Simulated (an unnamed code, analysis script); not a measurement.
**Fixed-spin-moment curve of Fe2B**

Aim: the energy of Fe2B as its total moment is fixed at a series of values, and its answer to a field.

Method: PBE, PAW set soft_2, in the unnamed code.

The database entry behind the starting cell differs from later determinations by our own check (0.1 to 0.3 % short, probably kX units), so it need not match the best structure at ambient conditions.

## 1. Starting point

The structure is tetragonal, space group I4/mcm (No. 140). The conventional cell has a = 5.099 Å, b = 5.099 Å, c = 4.240 Å, α = 90.00°, β = 90.00°, γ = 90.00°. Nearest to Fe lie 4 B at 2.18 Å and 3 Fe at 2.41 to 2.43 Å. Nearest to B lie 2 B at 2.12 Å and 8 Fe at 2.18 Å. Farther neighbours are not listed.

The cell of this run holds 6 atoms, 4 of them with a starting moment; values «a cell» refer to the cell of the run in question.

## 2. The collinear state

First a free collinear run, to see which state the typed moments lead to.

Input file input.yaml:

```yaml
crystal:
  lattice:
    - [-2.5495, 2.5495, 2.12]
    - [2.5495, -2.5495, 2.12]
    - [2.5495, 2.5495, -2.12]
  atoms:
    - { symbol: Fe, position: [0.167, 0.667, 0.834], spin: 2.8 }
    - { symbol: Fe, position: [0.333, 0.167, 0.5], spin: 2.8 }
    - { symbol: Fe, position: [0.833, 0.333, 0.166], spin: 2.8 }
    - { symbol: Fe, position: [0.667, 0.833, 0.5], spin: 2.8 }
    - { symbol: B, position: [0.75, 0.75, 0.0] }
    - { symbol: B, position: [0.25, 0.25, 0.0] }
magnetization:
  spin_polarized: true
kpoints:
  mp_grid: { grid: [10, 10, 10] }
hamiltonian:
  xc: pbe
scf:
  occupations: { method: fermi_dirac, width: 0.05 }
  max_iter: 120
  convergence: { dr2_threshold: 1.0e-08 }
output:
  write_density: true
  write_potential: true
  elf: true
  volumetric_format: npy
```

The run is started by

```sh
dft run input.yaml --threads 1 --pin off --max-ram 2048MiB --backend cpu --events-out ev --progress --plain --runs-dir out
```

Numbers of over 12 decimals in the logs are rounded to 6 here.

Log:

```text
Engine: dft, aarch64-unknown-linux-gnu
Pseudopotentials: kind: paw
Pseudopotential: Fe, paw, valence charge 16, recommended cutoff 420 eV (normal), Fe.paw
Pseudopotential: B, paw, valence charge 3, recommended cutoff 420 eV (normal), B.paw
Functional definition: PBE
  parameter kappa = 0.804
  parameter beta = 0.066725
  exchange = pbe_x(kappa = kappa, mu = beta*pi^2/3)
  correlation = pbe_c(beta = beta)
Crystal: 6 atoms, lattice volume = 55.120 Å³
Basis set: ecut = 420 eV, 1039 PW (Γ)
Bands: 49, of which v1, the nominal top of the filled ones, is band 35 counted from 1 (34 counted from 0)
Symmetry: 16 space group operations
Space group: I4/mcm (ITA 140), of the structure as read, at distance tolerance 3.8e-5 Å
Magnetic group: BNS 140.541 (UNI 1201), of the structure as read, at distance tolerance 3.8e-5 Å
k-points: 102 of 1000
Non-local potential: Fe, projectors of the file, l = 0: 3, l = 1: 2, l = 2: 3, l = 3: 1
Non-local potential: B, projectors of the file, l = 0: 2, l = 1: 2, l = 2: 1
PAW form: soft (Blöchl's): semilocal exchange-correlation on the pseudo side does not see the compensation charge
PAW one-centre angular grid: Fe, 590 points (default); XC on 64 Gauss nodes
PAW one-centre angular grid: B, 110 points (default); XC on 64 Gauss nodes
Initial density: superposition of atomic densities (chi_scale 0.1, normalization cell)
Starting moments: Σ|m| = 11.2 μB on 4 of 6 sites
Initial wavefunctions: pseudopotential atomic-orbital guess
Functional: x = pbe(κ = 0.804, μ = 0.219515), c = pbe(β = 0.066725)
SCF iter   1: F=—  HF=-18237.910224 eV  |F-HF|=—  |Δ(HF+E_count)|=         —  Δρ=1.51e-1 (↑1.51e-1 ↓4.75e-2)  dr2=1.36e1  dr2_m=2.70e0  M=7.168 μB ∫|m|=7.698 μB  β_m=0.30  ethr=3.10e-3  ⟨swp⟩=5.7  Hψ=31955  notcnv=0  defer=4
Mixer restart at iter 1: flushing history
preconditioner: auto → Kerker (q_TF=auto, 2.839 Å⁻¹)  [metal: Δε(μ)=0.003 eV  Ē_g=8.283 eV  σ=0.050 eV  W_gap=0.02  n_scr=16 (ndim 8)  ℏωp=30.8 eV  f_vac=0.000  D(μ)=6.34/eV (n_scr^D=70)]
spin=Collinear: Kerker preconditioning applied to the charge; magnetization (m = ρ↑ − ρ↓) channel mixes plain (no charge-response kernel on spin).
SCF iter   2: F=—  HF=-18233.231043 eV  |F-HF|=—  |Δ(HF+E_count)|=    4.68e0  Δρ=3.77e-2 (↑3.77e-2 ↓2.53e-2)  dr2=1.58e0  dr2_m=1.96e-1  M=8.216 μB ∫|m|=8.861 μB  β_m=0.35  ethr=3.10e-3  ⟨swp⟩=3.5  Hψ=20199  notcnv=0  defer=827
SCF iter   3: F=—  HF=-18233.874049 eV  |F-HF|=—  |Δ(HF+E_count)|=   6.43e-1  Δρ=1.49e-2 (↑1.31e-2 ↓1.49e-2)  dr2=9.33e-2  dr2_m=6.05e-2  M=8.168 μB ∫|m|=8.913 μB  β_m=0.53  ethr=2.26e-3  ⟨swp⟩=2.0  Hψ=12876  notcnv=0  defer=834
SCF iter   4: F=—  HF=-18235.313123 eV  |F-HF|=—  |Δ(HF+E_count)|=         —  Δρ=1.31e-2 (↑5.76e-3 ↓1.31e-2)  dr2=9.13e-2  dr2_m=2.98e-2  M=7.837 μB ∫|m|=8.692 μB  β_m=0.53  ethr=1.33e-4  ⟨swp⟩=3.0  Hψ=20545  notcnv=0  defer=843
Mixer restart at iter 4: flushing history
SCF iter   5: F=—  HF=-18235.558252 eV  |F-HF|=—  |Δ(HF+E_count)|=   2.45e-1  Δρ=1.03e-2 (↑4.51e-3 ↓1.03e-2)  dr2=5.63e-2  dr2_m=2.04e-2  M=7.728 μB ∫|m|=8.607 μB  β_m=0.51  ethr=1.30e-4  ⟨swp⟩=2.1  Hψ=14016  notcnv=0  defer=839
SCF iter   6: F=—  HF=-18235.646615 eV  |F-HF|=—  |Δ(HF+E_count)|=   8.84e-2  Δρ=2.70e-3 (↑2.17e-3 ↓2.70e-3)  dr2=3.89e-3  dr2_m=2.27e-3  M=7.577 μB ∫|m|=8.478 μB  β_m=0.74  ethr=8.04e-5  ⟨swp⟩=2.0  Hψ=16404  notcnv=0  defer=874
SCF iter   7: F=—  HF=-18235.646759 eV  |F-HF|=—  |Δ(HF+E_count)|=   1.43e-4  Δρ=1.73e-3 (↑1.73e-3 ↓7.71e-4)  dr2=1.94e-3  dr2_m=1.39e-4  M=7.559 μB ∫|m|=8.456 μB  β_m=0.87  ethr=5.55e-6  ⟨swp⟩=2.0  Hψ=15308  notcnv=0  defer=863
SCF iter   8: F=—  HF=-18235.646837 eV  |F-HF|=—  |Δ(HF+E_count)|=   7.84e-5  Δρ=1.16e-3 (↑1.16e-3 ↓8.49e-4)  dr2=1.55e-3  dr2_m=1.59e-5  M=7.582 μB ∫|m|=8.481 μB  β_m=0.71  ethr=2.77e-6  ⟨swp⟩=2.0  Hψ=18297  notcnv=0  defer=872
SCF iter   9: F=—  HF=-18235.646795 eV  |F-HF|=—  |Δ(HF+E_count)|=   4.22e-5  Δρ=3.91e-4 (↑3.91e-4 ↓3.00e-4)  dr2=1.76e-4  dr2_m=1.53e-6  M=7.573 μB ∫|m|=8.472 μB  β_m=0.85  ethr=2.21e-6  ⟨swp⟩=2.0  Hψ=12211  notcnv=0  defer=860
SCF iter  10: F=—  HF=-18235.646794 eV  |F-HF|=—  |Δ(HF+E_count)|=   8.27e-7  Δρ=5.68e-5 (↑5.68e-5 ↓3.90e-5)  dr2=3.88e-6  dr2_m=6.14e-8  M=7.569 μB ∫|m|=8.467 μB  β_m=0.91  ethr=2.51e-7  ⟨swp⟩=2.0  Hψ=12837  notcnv=0  defer=860
SCF iter  11: F=—  HF=-18235.646795 eV  |F-HF|=—  |Δ(HF+E_count)|=   1.13e-6  Δρ=1.65e-5 (↑1.65e-5 ↓1.45e-5)  dr2=4.59e-7  dr2_m=1.51e-9  M=7.568 μB ∫|m|=8.467 μB  β_m=0.96  ethr=5.54e-9  ⟨swp⟩=2.2  Hψ=14186  notcnv=0  defer=859
SCF iter  12: F=—  HF=-18235.646795 eV  |F-HF|=—  |Δ(HF+E_count)|=   4.19e-8  Δρ=2.25e-6 (↑2.25e-6 ↓2.03e-6)  dr2=9.49e-9  dr2_m=2.29e-11  M=7.568 μB ∫|m|=8.466 μB  β_m=0.98  ethr=6.56e-10  ⟨swp⟩=2.2  Hψ=14122  notcnv=0  defer=859
SCF iter  13: F=-18235.646795 eV  HF=-18235.646795 eV  |F-HF|=4.37e-11  |Δ(HF+E_count)|=  2.33e-10  Δρ=2.03e-7 (↑1.41e-7 ↓2.03e-7)  dr2=5.79e-11  dr2_m=1.63e-12  M=7.568 μB ∫|m|=8.466 μB  ethr=1.36e-11  ⟨swp⟩=6.5  Hψ=33650  notcnv=0
SCF 1 converged in 13 iterations: F = -18235.646795 eV  dr2 = 5.79e-11
  greatest PAW one-centre occupation: 1.001 electrons in one spin orbital (limit 2), on the Fe atom at site 3 (counted from 0), in its partial waves of l = 1
SCF converged after 13 iterations
Magnetization: 7.5677 μB (38.7839 up, 31.2161 down)
Absolute magnetization: 8.4668 μB (∫|ρ↑−ρ↓|, with the PAW one-centre terms)
Spin contamination: 0.1517 ħ² per cell (⟨S²⟩ above its minimum at these occupations)
Per-site moments (μB) at R_I (Å): [(1.942197, 0.897299), (1.942197, 0.897299), (1.942197, 0.897299), (1.942197, 0.897299), (-0.123131, 0.874500), (-0.123131, 0.874500)]
Free energy (F): -18235.646795 eV
Harris-Foulkes:  -18235.646795 eV  (|F-HF|=4.37e-11)
Internal energy: -18235.609955 eV  (E = F + TS)
E sigma→0 (E₀):  -18235.628375 eV
Entropy (-TS):   -0.036840 eV (-6.140 meV/atom)
Fermi energy:    18.358085 eV
--- Per-component energies (eV) ---
  E_band       = -814.446800
  E_kinetic    = 1503.003714
  E_local      = -8788.637268  (includes V_loc(G=0)·N_el)
  E_nonlocal   = 887.356385
  E_hartree    = 3730.961046
  E_xc         = -539.257507
  E_vxc        = -688.313294  (∫ρ·V_xc dr)
  E_paw        = -5616.035909  (= ΣΔE_a)
  E_vpaw       = -1189.782865  (= ΣTr[D̂ρ^β])
  E_aug_tail   = 0.003836  (compensation charges beyond the density's cutoff)
  E_ewald      = -9413.004252
  E_smearing   = -0.036840  (= −TS)
  E_closure    = -0.000000  (closes the sum)
  Σ components = -18235.646795   (vs F -18235.646795, Δ=0.00e0)
--- Band table (eV; the first three rows and the last of 204) ---
  k-point 0 ↑: bands = [... 31 lower, 16.4960, 16.4960, 16.7304, 17.3191, 17.3191, 17.7372, 18.7192, 19.8011, ... 10 higher]
  k-point 1 ↑: bands = [... 31 lower, 16.3695, 16.4546, 16.8431, 17.3122, 17.3725, 17.7424, 18.6612, 19.3852, ... 10 higher]
  k-point 2 ↑: bands = [... 31 lower, 16.3403, 16.3556, 16.9882, 17.2901, 17.4842, 17.7542, 18.5925, 18.6825, ... 10 higher]
  k-point 101 ↓: bands = [... 31 lower, 18.3191, 18.5750, 18.5750, 19.2059, 19.7042, 19.7042, 19.7361, 20.0458, ... 10 higher]
```

It took 43 s on 1 thread of Arm Neoverse V2, shared host; peak memory 0.67 GiB.

Spin moment in the atom's sphere by atom:

| atom | spin moment in the atom's sphere (μB) |
| --- | --- |
| Fe1 | 1.94 |
| Fe2 | 1.94 |
| Fe3 | 1.94 |
| Fe4 | 1.94 |
| B5 | -0.12 |
| B6 | -0.12 |

Tables count atoms from 1; parts of the log count from 0.

The run ends ferromagnetic on the main sites, with smaller opposed moments on others, with a net moment of 7.57 μB a cell. Only this order was typed.

Spin density in the ab plane of the conventional cell at fractional z = 0.000, with atoms of Fe within 0.2 Å of it.

Values in e/Å³, 13 rows by 14 columns, each cell a mean:
```
0.0 0.0 0.0 0.2 0.7 0.7 0.1 0.0 0.0 0.0 0.0 0.0 0.0 0.0
0.0 0.0 0.1 0.9 3.1 2.7 0.6 0.0 0.0 0.0 0.0 0.1 0.1 0.0
0.0 0.0 0.1 0.9 3.0 2.5 0.5 0.1 0.0 0.0 0.2 0.5 0.4 0.1
0.0 0.0 0.0 0.2 0.6 0.5 0.1 0.0 0.0 0.1 0.8 2.8 2.3 0.5
0.1 0.0 0.0 0.0 0.1 0.1 0.0 0.0 0.0 0.1 0.9 3.3 2.9 0.7
0.0 0.0 0.0 0.0 0.0 0.0 0.0 0.0 0.0 0.0 0.2 0.8 0.8 0.2
0.0 0.1 0.3 0.1 0.0 0.0 0.0 0.0 0.0 0.0 0.0 0.1 0.1 0.0
0.1 0.9 2.0 1.0 0.2 0.0 0.0 0.0 0.0 0.0 0.0 0.0 0.0 0.0
0.3 1.8 4.2 2.2 0.4 0.0 0.0 0.0 0.1 0.2 0.1 0.0 0.0 0.0
0.1 0.7 1.7 1.0 0.2 0.0 0.0 0.1 0.6 1.5 0.8 0.2 0.0 0.0
0.0 0.1 0.2 0.1 0.0 0.0 0.0 0.3 1.8 4.2 2.2 0.4 0.0 0.0
0.0 0.0 0.0 0.0 0.0 0.0 0.0 0.1 1.0 2.2 1.1 0.2 0.0 0.0
0.0 0.0 0.0 0.0 0.1 0.0 0.0 0.0 0.1 0.3 0.2 0.0 0.0 0.0
```
Columns run along a (5.1 Å), rows up along b (5.1 Å), edges of the conventional cell, whose origin can differ from the input's. Atoms in or near the plane, at fractional coordinates: Fe at (0.67, 0.17), Fe at (0.17, 0.33), Fe at (0.33, 0.83), Fe at (0.83, 0.67).

Valence density in the ab plane of the conventional cell at fractional z = 0.000, with atoms of Fe within 0.2 Å of it. It is the smooth field of the valence electrons, not physical close to the nuclei.

Ten steps, logarithmic in the rise over the least value, from '_' (0 e/Å³) to '@' (29 e/Å³), each cell a mean:
```
____..==****--______________
____::**@@@@++..______....__
____::**@@%%++..____--++++::
..____--++++::____::**@@%%++
..______....______::**@@@@**
__________________..==****--
..::----..____..______......
::**%%##--..________________
--%%@@%%==..____::--::______
::**%%**--____::**##**--____
__::--::______--%%@@%%==____
______________--##%%##--..__
..______....__..--==--..____
```
Columns run along a (5.1 Å), rows up along b (5.1 Å), edges of the conventional cell, whose origin can differ from the input's. Atoms in or near the plane, at fractional coordinates: Fe at (0.67, 0.17), Fe at (0.17, 0.33), Fe at (0.33, 0.83), Fe at (0.83, 0.67).

ELF in the ab plane of the conventional cell at fractional z = 0.000, with atoms of Fe within 0.2 Å of it. It is the smooth field of the valence electrons, not physical close to the nuclei.

Values, 13 rows by 14 columns, each cell a mean:
```
0.53 0.43 0.25 0.29 0.44 0.41 0.28 0.26 0.27 0.22 0.22 0.28 0.40 0.50
0.41 0.32 0.22 0.48 0.75 0.71 0.41 0.20 0.29 0.28 0.21 0.20 0.23 0.31
0.23 0.26 0.20 0.47 0.74 0.71 0.40 0.18 0.25 0.20 0.25 0.36 0.35 0.23
0.18 0.25 0.19 0.25 0.38 0.37 0.24 0.23 0.25 0.20 0.46 0.72 0.69 0.39
0.19 0.29 0.27 0.20 0.19 0.22 0.30 0.39 0.31 0.21 0.48 0.76 0.73 0.42
0.26 0.27 0.23 0.22 0.29 0.39 0.50 0.53 0.43 0.23 0.30 0.46 0.44 0.30
0.27 0.26 0.27 0.22 0.22 0.39 0.54 0.56 0.49 0.33 0.20 0.19 0.21 0.26
0.26 0.49 0.64 0.52 0.26 0.28 0.46 0.46 0.37 0.28 0.24 0.25 0.30 0.26
0.27 0.63 0.82 0.67 0.31 0.21 0.33 0.26 0.23 0.23 0.20 0.20 0.28 0.21
0.21 0.46 0.61 0.50 0.25 0.21 0.23 0.22 0.44 0.58 0.46 0.23 0.21 0.22
0.25 0.22 0.24 0.21 0.20 0.27 0.21 0.27 0.63 0.82 0.67 0.31 0.21 0.33
0.45 0.35 0.27 0.23 0.25 0.30 0.26 0.25 0.50 0.67 0.54 0.27 0.27 0.45
0.56 0.48 0.33 0.20 0.18 0.21 0.27 0.26 0.26 0.29 0.24 0.22 0.38 0.53
```
Columns run along a (5.1 Å), rows up along b (5.1 Å), edges of the conventional cell, whose origin can differ from the input's. Atoms in or near the plane, at fractional coordinates: Fe at (0.67, 0.17), Fe at (0.17, 0.33), Fe at (0.33, 0.83), Fe at (0.83, 0.67).

## 3. The same state on a denser mesh

Levels at the Fermi energy are partly filled, so moments and energy differences can hang on the k-mesh, and the state is solved again on a denser one.

input.yaml, the sections that differ from step 2:

```yaml
crystal:
  lattice:
    - [-2.5495, 2.5495, 2.12]
    - [2.5495, -2.5495, 2.12]
    - [2.5495, 2.5495, -2.12]
  atoms:
    - { symbol: Fe, position: [0.167, 0.667, 0.834], spin: 1.94 }
    - { symbol: Fe, position: [0.333, 0.167, 0.5], spin: 1.94 }
    - { symbol: Fe, position: [0.833, 0.333, 0.166], spin: 1.94 }
    - { symbol: Fe, position: [0.667, 0.833, 0.5], spin: 1.94 }
    - { symbol: B, position: [0.75, 0.75, 0.0] }
    - { symbol: B, position: [0.25, 0.25, 0.0] }
kpoints:
  mp_grid: { grid: [12, 12, 12] }
basis:
  ecutwfc: 420.0
checkpoint:
  read: start
  write: ck
  compress: false
  write_wavefunctions: false
  write_every: 100000
# magnetization, hamiltonian, scf: as in step 2
# output: removed
```

The run is started by

```sh
dft run input.yaml --threads 4 --pin off --max-ram 8192MiB --backend cpu --events-out ev --progress --plain --runs-dir out
```

Log:

```text
[...]
Per-site moments (μB) at R_I (Å): [(1.942614, 0.897299), (1.942614, 0.897299), (1.942614, 0.897299), (1.942614, 0.897299), (-0.123273, 0.874500), (-0.123273, 0.874500)]
Free energy (F): -18235.647165 eV
[...]
Internal energy: -18235.610991 eV  (E = F + TS)
E sigma→0 (E₀):  -18235.629078 eV
Entropy (-TS):   -0.036175 eV (-6.029 meV/atom)
Fermi energy:    18.355299 eV
[...]
[key lines of the parts left out:]
SCF converged after 5 iterations
Magnetization: 7.5703 μB (38.7852 up, 31.2148 down)
```

Elapsed: 8.6 s, on 4 threads; peak memory 0.83 GiB.

Spin moment in the atom's sphere by atom:

| atom | spin moment in the atom's sphere (μB) |
| --- | --- |
| Fe1 | 1.94 |
| Fe2 | 1.94 |
| Fe3 | 1.94 |
| Fe4 | 1.94 |
| B5 | -0.12 |
| B6 | -0.12 |

The run ends ferromagnetic on the main sites, with smaller opposed moments on others, with a net moment of 7.57 μB a cell, against 7.57 μB on the first mesh.

## 4. The non-magnetic reference

The state without spin is the zero of E(M).

input.yaml, the sections that differ from step 3:

```yaml
crystal:
  lattice:
    - [-2.5495, 2.5495, 2.12]
    - [2.5495, -2.5495, 2.12]
    - [2.5495, 2.5495, -2.12]
  atoms:
    - { symbol: Fe, position: [0.167, 0.667, 0.834] }
    - { symbol: Fe, position: [0.333, 0.167, 0.5] }
    - { symbol: Fe, position: [0.833, 0.333, 0.166] }
    - { symbol: Fe, position: [0.667, 0.833, 0.5] }
    - { symbol: B, position: [0.75, 0.75, 0.0] }
    - { symbol: B, position: [0.25, 0.25, 0.0] }
# kpoints, hamiltonian, scf, basis: as in step 3
# magnetization: removed
# checkpoint: removed
```

The run is started by

```sh
dft run input.yaml --threads 1 --pin off --max-ram 2048MiB --backend cpu --events-out ev --progress --plain --runs-dir out
```

Log:

```text
[...]
Crystal: 6 atoms, lattice volume = 55.120 Å³
Basis set: ecut = 420 eV, 1039 PW (Γ)
Bands: 42, of which v1, the nominal top of the filled ones, is band 35 counted from 1 (34 counted from 0)
Symmetry: 16 space group operations
[...]
k-points: 163 of 1728
[...]
SCF iter   1: F=—  HF=-18234.756234 eV  |F-HF|=—  |Δ(HF+E_count)|=         —  Δρ=1.68e-2  dr2=3.14e-2  ethr=1.77e-3  ⟨swp⟩=5.9  Hψ=22563  notcnv=0
[...]
SCF iter   7: F=-18234.745901 eV  HF=-18234.745901 eV  |F-HF|=1.16e-9  |Δ(HF+E_count)|=   2.57e-8  Δρ=3.56e-6  dr2=3.96e-9  ethr=1.43e-11  ⟨swp⟩=3.2  Hψ=18963  notcnv=0
SCF 1 converged in 7 iterations: F = -18234.745901 eV  dr2 = 3.96e-9
[...]
SCF converged after 7 iterations
Free energy (F): -18234.745901 eV
[...]
Internal energy: -18234.639139 eV  (E = F + TS)
E sigma→0 (E₀):  -18234.692520 eV
Entropy (-TS):   -0.106763 eV (-17.794 meV/atom)
Fermi energy:    18.228475 eV
[...]
```

The job ended after 12 s (1 thread; peak memory 0.5 GiB).

The free collinear run lies 901 meV below it.

## 5. Without spin, levels printed

Edit input.yaml of step 4 so:

```diff
@@ -22 +22,3 @@
   ecutwfc: 420.0
+output:
+  eigenvalues: true
```

Log:

```text
[...]
Crystal: 6 atoms, lattice volume = 55.120 Å³
Basis set: ecut = 420 eV, 1039 PW (Γ)
Bands: 42, of which v1, the nominal top of the filled ones, is band 35 counted from 1 (34 counted from 0)
Symmetry: 16 space group operations
[...]
k-points: 163 of 1728
[...]
--- Band table (eV; the first three rows and the last of 163) ---
  k-point 0: bands = [... 31 lower, 17.4176, 17.4176, 17.8100, 18.2632, 18.2632, 18.5417, 19.5925, 20.3488, ... 3 higher]
  k-point 1: bands = [... 31 lower, 17.3134, 17.3858, 17.8950, 18.2586, 18.3096, 18.5509, 19.5259, 20.0800, ... 3 higher]
  k-point 2: bands = [... 31 lower, 17.1294, 17.2962, 18.0326, 18.2461, 18.4106, 18.5760, 19.4155, 19.5559, ... 3 higher]
  k-point 162: bands = [... 31 lower, 17.2837, 17.4830, 17.4830, 18.1207, 18.3946, 18.3946, 18.7434, 18.8785, ... 3 higher]
[key lines of the parts left out:]
SCF converged after 7 iterations
Free energy (F): -18234.745901 eV
Fermi energy:    18.228475 eV
```

Run time: 13 s. Hardware: 1 thread; peak memory 0.5 GiB.

(Continued in part 2 of 2.)

[Logs and program files are shortened in this print: banners, set-up blocks, solver, clock and traceback lines can be left out without a mark of their own.]

[Logs are printed without paths, hosts, clocks, repeated set-up lines and the standing remarks that a program may print on its own settings, such as how far it seeks lower states.]

[Hosts, paths, dates, database ids (printed as entryN), source tags and the programs' standing remarks are cut or masked in the printed files.]
